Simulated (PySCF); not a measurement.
Gas-phase reaction: AlCH₃ + C₄H₈ (cyclic) = Al(CH₃)₃ + C₂H₂ (acetylene)

Energies from PySCF, thermal terms from the rigid-rotor harmonic-oscillator model, ideal gas at 1 bar. † marks an energy on the PBE0/def2-TZVP geometry and frequencies. MP2 freezes the core. All species are closed-shell singlets. B3LYP is the form with VWN-RPA correlation. AlCH₃: computed as isolated molecules; such fragments, hydroxides, amides, oligomers or adducts are transient or little studied in the gas. MP2 isn't extrapolated to the basis-set limit.

```
level               ΔH°(298 K), kJ
------------------  --------------
B3LYP/def2-TZVP†               -42
HF/def2-TZVP†           (withheld)
MP2/def2-SVP†                  -11
MP2/def2-TZVPP†                -42
PBE/def2-TZVP†                 -14
PBE0/def2-SVP†          (withheld)
LDA/def2-TZVP†          (withheld)
ωB97M-V/def2-TZVP†      (withheld)
```

Q: What belongs in the gaps?

A: 
- HF/def2-TZVP†, ΔH°(298 K), kJ: -38
- PBE0/def2-SVP†, ΔH°(298 K), kJ: 25
- LDA/def2-TZVP†, ΔH°(298 K), kJ: 26
- ωB97M-V/def2-TZVP†, ΔH°(298 K), kJ: -25
